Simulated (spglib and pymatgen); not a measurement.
# NdTaO$_{4}$: a form to analyse

This cell was written in a non-standard basis with a shifted origin.

```
NdTaO4
1.0
    8.94365     5.48793    -7.60428
    6.28893     0.00000     7.60428
    7.61629     0.00000     0.00000
Nd O Ta
4 16 4
Cartesian
 11.20920   0.92329   2.46569
 13.77932   3.37288   0.92324
 14.44300   3.66725  -2.87890
 10.54552   0.62892   6.26783
  6.82865   0.22078   5.06772
  7.49233   1.33143   1.26558
  9.16508   2.65094  -3.63340
  9.53451   1.64523  -0.58196
  6.65239   2.09727  -1.12277
 10.54358   4.07539  -1.67880
 13.81930   4.96734  -0.81769
 17.49619   2.96474   2.12334
 12.49658   4.81676  -3.39767
 11.83290   2.22338   0.40447
 16.11769   4.38919   0.16874
 14.93236   4.94287  -4.92491
 17.81448   5.39491  -4.38410
 10.71984   2.19890   4.51170
 18.99981   4.84123   0.70956
 13.15562   2.07279   2.98445
 10.86518   3.62247  -3.58010
 10.20150   3.41766   0.22204
  7.17074   0.87851   3.16688
  7.83442   0.67370  -0.63526
```

### Question
Determine the space group and list the independent atoms.

### Answer
Monoclinic, point group 2/m, Pearson symbol mP24; the primitive cell holds 24 atoms. Sites, in one of the equivalent choices of origin:

Space group P2₁/c (No. 14); a = 7.6163 Å, b = 5.4879 Å, c = 7.7193 Å, α = γ = 90.00°, β = 99.90°

```tsv
atom	site	symmetry	x	y	z
Nd	4e	1	0.3489	0.2232	0.1014
Ta	4e	1	0.1652	0.7313	0.3064
O	4e	1	0.6684	0.4907	0.1295
O	4e	1	0.6164	0.0137	0.1696
O	4e	1	0.1666	0.8512	0.0564
O	4e	1	0.0592	0.4084	0.2006
```

Structure: Materials Project mp-18433, relaxed with DFT. By spglib and pymatgen, symprec 0.01 Å.
